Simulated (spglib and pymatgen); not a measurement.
NbCo₂: one structure

Consider the following.

```
NbCo2
1.0
    0.00000     3.39584     3.39584
    3.39584     0.00000     3.39584
    3.39584     3.39584     0.00000
Nb Co
2 4
Direct
  0.00000   0.00000   0.00000
  0.25000   0.25000   0.25000
  0.62500   0.62500   0.62500
  0.12500   0.62500   0.62500
  0.62500   0.62500   0.12500
  0.62500   0.12500   0.62500
```

**Question.** Find the space group, the conventional cell and the occupied Wyckoff positions.

**Answer.** Cubic, point group m-3m, Pearson symbol cF24, cubic Laves (MgCu2 type) structure; the primitive cell holds 6 atoms. Sites, in one of the equivalent choices of origin:

Space group Fd-3m, origin choice 1 (No. 227); a = b = c = 6.7917 Å, α = β = γ = 90.00°

```tsv
atom	site	symmetry	x	y	z
Nb	8b	-43m	0.5000	0.5000	0.5000
Co	16c	.-3m	0.1250	0.1250	0.1250
```

Structure: Materials Project mp-670, relaxed with DFT. By spglib and pymatgen, symprec 0.01 Å.
